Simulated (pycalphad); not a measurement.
Computed with pycalphad from the COST 507 light-alloy database (1999), at 1 atm. The database dates from 1999; later assessments differ in places, in temperatures and in the compounds included. Amounts are mole fractions of atoms. Kinetics are ignored, which matters at the lower temperatures.

Question: Give the equilibrium state of Al-52.1Mg (at.%) at 375 K.

Answer: ALMG_GAMMA, fraction 0.749, with 56.5 Mg at.%; ALMG_BETA, fraction 0.251, with 38.9 Mg at.%.

Question: Give the equilibrium state of Al-52.1Mg (at.%) at 575 K.

Answer: ALMG_GAMMA, fraction 0.952, with 52.5 Mg at.%; ALMG_EPS, fraction 0.048, with 43.4 Mg at.%.

Database names, with the compositions (at.%) that they take in these runs: ALMG_GAMMA: Mg 52-57 Al 43-48; ALMG_EPS: Al 57 Mg 43; ALMG_BETA: Al 61 Mg 39.
